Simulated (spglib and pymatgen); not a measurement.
## ReO$_{2}$F$_{3}$ in P2₁/c

Space group P2₁/c (No. 14); a = 5.4597 Å, b = 4.8940 Å, c = 12.5596 Å, α = γ = 90.00°, β = 98.96°

```tsv
atom	site	symmetry	x	y	z
Re	4e	1	0.3196	0.2876	0.1333
O	4e	1	0.1583	0.5761	0.0969
O	4e	1	0.2556	0.0917	0.0217
F	4e	1	0.1003	0.1349	0.2147
F	4e	1	0.4570	0.4728	0.2853
F	4e	1	0.6308	0.4046	0.1092
```

Problem. List all atoms of the conventional cell.

Solution. 24 atoms, in fractional coordinates:

| atom | x | y | z |
|---|---|---|---|
| Re | 0.3196 | 0.2124 | 0.6333 |
| Re | 0.3196 | 0.2876 | 0.1333 |
| Re | 0.6804 | 0.7124 | 0.8667 |
| Re | 0.6804 | 0.7876 | 0.3667 |
| O | 0.1583 | 0.5761 | 0.0969 |
| O | 0.1583 | 0.9239 | 0.5969 |
| O | 0.8417 | 0.0761 | 0.4031 |
| O | 0.8417 | 0.4239 | 0.9031 |
| O | 0.2556 | 0.0917 | 0.0217 |
| O | 0.2556 | 0.4083 | 0.5217 |
| O | 0.7444 | 0.5917 | 0.4783 |
| O | 0.7444 | 0.9083 | 0.9783 |
| F | 0.1003 | 0.1349 | 0.2147 |
| F | 0.1003 | 0.3651 | 0.7147 |
| F | 0.8997 | 0.6349 | 0.2853 |
| F | 0.8997 | 0.8651 | 0.7853 |
| F | 0.4570 | 0.0272 | 0.7853 |
| F | 0.4570 | 0.4728 | 0.2853 |
| F | 0.5430 | 0.5272 | 0.7147 |
| F | 0.5430 | 0.9728 | 0.2147 |
| F | 0.3692 | 0.5954 | 0.8908 |
| F | 0.3692 | 0.9046 | 0.3908 |
| F | 0.6308 | 0.0954 | 0.6092 |
| F | 0.6308 | 0.4046 | 0.1092 |

Structure: Materials Project mp-556419, relaxed with DFT. (spglib and pymatgen; tolerance 0.01 Å.)
